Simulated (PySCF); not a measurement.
Gas-phase reaction: 4 GeH₂Cl₂ + O₂ ⇌ 2 GeCl₄ + 2 GeO + 4 H₂

Energies from PySCF, thermal terms from the rigid-rotor harmonic-oscillator model, ideal gas at 1 bar. † marks an energy on the PBE0/def2-TZVP geometry and frequencies; other levels use their own. CCSD(T) freezes the core. 6-31G* has spherical d functions here. Open shells (unrestricted): O₂ (multiplicity 3); the rest are closed-shell singlets. B3LYP is the form with VWN-RPA correlation. Ge: all electrons, no relativistic terms. CCSD(T) isn't extrapolated to the basis-set limit; its ΔH°(298 K) is -155.9 kJ in def2-SVP and -176.0 kJ in def2-TZVPP. The harmonic model lacks anharmonicity and excited electronic states, which grow with temperature; levels with a mode under 35 cm⁻¹ are left out. Warning, large T1 diagnostic: GeO (CCSD(T)/def2-SVP†).

| level | ΔE electronic, kJ | ΔH°(298 K), kJ | ΔS°(298 K), J/K | ΔG°(2500 K), kJ |
|---|---|---|---|---|
| B3LYP/def2-TZVP† | -144 | -174 | 259 | -873 |
| BLYP/def2-TZVP† | -218 | -248 | 259 | -947 |
| CCSD(T)/def2-SVP† | -126 | -156 | 259 | -855 |
| HF/6-31G* | 121 | 85 | 256 | -621 |
| M06-2X/def2-TZVP† | -132 | -162 | 259 | -861 |
| LDA/def2-TZVP† | -73 | -103 | 259 | -802 |
ΔH° is lowest at BLYP/def2-TZVP† and highest at HF/6-31G*. No reference value is set beside these.
